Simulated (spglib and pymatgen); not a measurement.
Space group Pbam (No. 55); a = 8.482 Å, b = 11.927 Å, c = 9.041 Å, α = β = γ = 90.00°

| atom | site | symmetry | x | y | z |
|---|---|---|---|---|---|
| K | 4h | ..m | 0.1072 | 0.3031 | 0.5000 |
| K | 4g | ..m | 0.0799 | 0.3449 | 0.0000 |
| Hg | 4e | ..2 | 0.0000 | 0.0000 | 0.2248 |
| H | 8i | 1 | 0.4137 | 0.0226 | 0.2997 |
| Cl | 4g | ..m | 0.2015 | 0.0759 | 0.0000 |
| Cl | 4h | ..m | 0.2623 | 0.0597 | 0.5000 |
| Cl | 8i | 1 | 0.3847 | 0.3141 | 0.2543 |
| O | 4f | ..2 | 0.0000 | 0.5000 | 0.2328 |

### Question
How many optical modes are there at Γ, of which symmetry, and which show in IR and Raman spectra?

### Answer
Point group mmm, 40 atoms in the primitive cell, 120 modes. Γ = 16Ag + 16B1g + 14B2g + 14B3g + 12Au + 12B1u + 18B2u + 18B3u. Acoustic: B1u + B2u + B3u. IR active: 11B1u + 17B2u + 17B3u. Raman active: 16Ag + 16B1g + 14B2g + 14B3g. Silent: 12Au. (Labels as in phonopy's character tables, standard setting.)

Structure: Materials Project mp-23926, relaxed with DFT. Worked out with spglib and pymatgen to 0.01 Å.
